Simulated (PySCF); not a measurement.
Gas-phase reaction: H₃SiNH₂ + 4 Si₂H₅ + N₂H₂ ⇌ 3 trisilylamine

Method: PySCF energies plus ideal-gas RRHO corrections (1 bar). † marks an energy on the PBE0/def2-TZVP geometry and frequencies; other levels use their own. MP2 and CCSD(T) freeze the core. 6-31G* has spherical d functions here. Open shells (unrestricted): Si₂H₅ (multiplicity 2); the rest are closed-shell singlets. B3LYP is the form with VWN-RPA correlation. H₃SiNH₂, Si₂H₅: computed as isolated molecules; such fragments, hydroxides, amides, oligomers or adducts are transient or little studied in the gas. MP2 isn't extrapolated to the basis-set limit; its ΔH°(298 K) is -1264.6 kJ in def2-SVP and -1363.3 kJ in def2-TZVPP. CCSD(T) isn't extrapolated to the basis-set limit. The harmonic model lacks anharmonicity and excited electronic states, which grow with temperature; levels with a mode under 35 cm⁻¹ are left out. Internal rotation in H₃SiNH₂, Si₂H₅, trisilylamine is treated as a harmonic vibration of one conformer, which makes the entropy rough.

ΔH° and ΔS° at 298 K: B3LYP/6-31G* -1130 kJ, -542 J/K; B3LYP/def2-TZVP† -1199 kJ, -551 J/K; BLYP/def2-TZVP† -1123 kJ, -551 J/K; CCSD(T)/def2-SVP† -1194 kJ, -551 J/K; MP2/def2-SVP† -1265 kJ, -551 J/K; MP2/def2-TZVPP† -1363 kJ, -551 J/K.

Question: With the heat capacities included, give log10 K (1 bar) at 500, 1400, 1600, 1800, 2500 K from B3LYP/6-31G*, B3LYP/def2-TZVP†, BLYP/def2-TZVP†, CCSD(T)/def2-SVP†, MP2/def2-SVP†, MP2/def2-TZVPP†.

Answer: 
```json
[
 {"T (K)": "500", "B3LYP/6-31G*": "89.7", "B3LYP/def2-TZVP†": "96.4", "BLYP/def2-TZVP†": "88.4", "CCSD(T)/def2-SVP†": "95.9", "MP2/def2-SVP†": "103.3", "MP2/def2-TZVPP†": "113.6"},
 {"T (K)": "1400", "B3LYP/6-31G*": "14.5", "B3LYP/def2-TZVP†": "16.6", "BLYP/def2-TZVP†": "13.8", "CCSD(T)/def2-SVP†": "16.4", "MP2/def2-SVP†": "19.0", "MP2/def2-TZVPP†": "22.7"},
 {"T (K)": "1600", "B3LYP/6-31G*": "9.4", "B3LYP/def2-TZVP†": "11.2", "BLYP/def2-TZVP†": "8.7", "CCSD(T)/def2-SVP†": "11.1", "MP2/def2-SVP†": "13.4", "MP2/def2-TZVPP†": "16.6"},
 {"T (K)": "1800", "B3LYP/6-31G*": "5.6", "B3LYP/def2-TZVP†": "7.1", "BLYP/def2-TZVP†": "4.9", "CCSD(T)/def2-SVP†": "6.9", "MP2/def2-SVP†": "9.0", "MP2/def2-TZVPP†": "11.8"},
 {"T (K)": "2500", "B3LYP/6-31G*": "-3.0", "B3LYP/def2-TZVP†": "-2.0", "BLYP/def2-TZVP†": "-3.6", "CCSD(T)/def2-SVP†": "-2.1", "MP2/def2-SVP†": "-0.7", "MP2/def2-TZVPP†": "1.4"}
]
```
